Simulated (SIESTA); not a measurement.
SIESTA run on Ge (R-3m, 2 atoms in the cell): self-consistent single point.

Computed with GGA PBE, numerical atomic orbitals DZP, PseudoDojo PBE standard norm-conserving potentials (rewritten from UPF to PSML) (SIESTA).

```yaml
crystal:
  lattice:
    - [0.00000, 2.84314, 2.84314]
    - [2.84314, 0.00000, 2.84314]
    - [2.84314, 2.84314, 0.00000]
  atoms:
    - { symbol: Ge, position: [0.00508, 0.00508, 0.00508] }
    - { symbol: Ge, position: [0.25000, 0.25000, 0.25000] }
```

Reference input (self-consistent single point, DFT, GGA PBE, numerical atomic orbitals DZP, PseudoDojo PBE standard norm-conserving potentials (rewritten from UPF to PSML)): XC.functional = GGA; XC.authors = PBE; potentials = PseudoDojo PBE standard; PAO.BasisSize = DZP; PAO.EnergyShift = 0.01 Ry; MeshCutoff = 350 Ry; kgrid.MonkhorstPack = 6 6 6; OccupationFunction = FD; ElectronicTemperature = 116.05 K; MaxSCFIterations = 150; SCF.Mixer.Method = Broyden; SCF.Mixer.Weight = 0.2. This run's input differs from it in these lines:

```diff
@@ -27,8 +27,8 @@
 %block kgrid.MonkhorstPack
-    6   0   0  0.0
-    0   6   0  0.0
-    0   0   6  0.0
+    9   0   0  0.0
+    0   9   0  0.0
+    0   0   9  0.0
 %endblock kgrid.MonkhorstPack
 OccupationFunction           FD
-ElectronicTemperature        116.05 K
+ElectronicTemperature        3481.36 K
```

Log, with long lists cut:

```
        iscf     Eharris(eV)        E_KS(eV)     FreeEng(eV)     dDmax    Ef(eV) dHmax(eV)
   scf:    1    -4858.895523    -4858.642967    -4858.714064  0.644968 -3.404911  1.701863
   scf:    2    -4858.678138    -4858.660820    -4858.730856  0.034814 -3.446299  1.272931
   scf:    3    -4858.702926    -4858.683912    -4858.751375  0.095537 -3.559285  0.045580
   scf:    4    -4858.683995    -4858.683954    -4858.751431  0.001349 -3.550642  0.032790
   scf:    5    -4858.683842    -4858.683899    -4858.751476  0.002428 -3.526780  0.001420
   [... 4 lines left out ...]
   scf:   10    -4858.683915    -4858.683912    -4858.751477  0.000015 -3.525836  0.000158
   scf:   11    -4858.683916    -4858.683914    -4858.751477  0.000015 -3.525826  0.000127
   scf:   12    -4858.683917    -4858.683916    -4858.751477  0.000011 -3.525820  0.000101
   scf:   13    -4858.683918    -4858.683917    -4858.751477  0.000009 -3.525816  0.000082
SCF Convergence by DM+H criterion
max |DM_out - DM_in|         :     0.0000089261
max |H_out - H_in|      (eV) :     0.0000818655
SCF cycle converged after 13 iterations

Using DM_out to compute the final energy and forces

siesta: E_KS(eV) =            -4858.6839

siesta: E_KS - E_eggbox =     -4858.6839

siesta: Atomic forces (eV/Ang):
     1   -0.339561   -0.339561   -0.339561
     2    0.337056    0.337056    0.337056
   Tot   -0.002505   -0.002505   -0.002505
   Max    0.339561
   Res    0.338311    sqrt( Sum f_i^2 / 3N )
   Max    0.339561    constrained

Stress tensor Voigt[x,y,z,yz,xz,xy] (kbar):      -41.08      -41.08      -41.08      -11.76      -11.76      -11.76
(Free)E + p*V (eV/cell)    -4857.5730
Target enthalpy (eV/cell)    -4858.7515

siesta: Program's energy decomposition (eV):
siesta: FreeEng =     -4858.751477

   [... lines left out ...]
siesta: Cell volume =         45.964974 Ang**3
siesta:          41.07612392         24.65303810  kBar
   [... lines left out ...]

              0.052   0.043
   2 14.000   1.443   0.096   0.375   0.375   0.375   0.355   0.355   0.355
              2.005   2.005   2.007   2.005   2.007   0.052   0.052   0.043

              0.052   0.043

mulliken: Qtot =       28.000

Mulliken Atomic Populations:
Atom #   charge [q] valence [e]  Species
     1     0.000047   13.999953  Ge
     2    -0.000047   14.000047  Ge
 Total    -0.000000
```

The run converged in 13 iterations. Against the reference run the free energy drops by 29.6 meV/atom, the pressure goes from 3.97 to 4.11 GPa and the largest force hardly changes (0.585 to 0.588 eV/Å).

The starting cell has typed, rounded lattice constants, without a prior relaxation at this level. Its lattice was rescaled by up to half a per cent. One atom was moved a little off its site on purpose. Values carry the incompleteness of an atom-centred basis. With a pressure of about 4 GPa the cell is away from its equilibrium volume at this level.
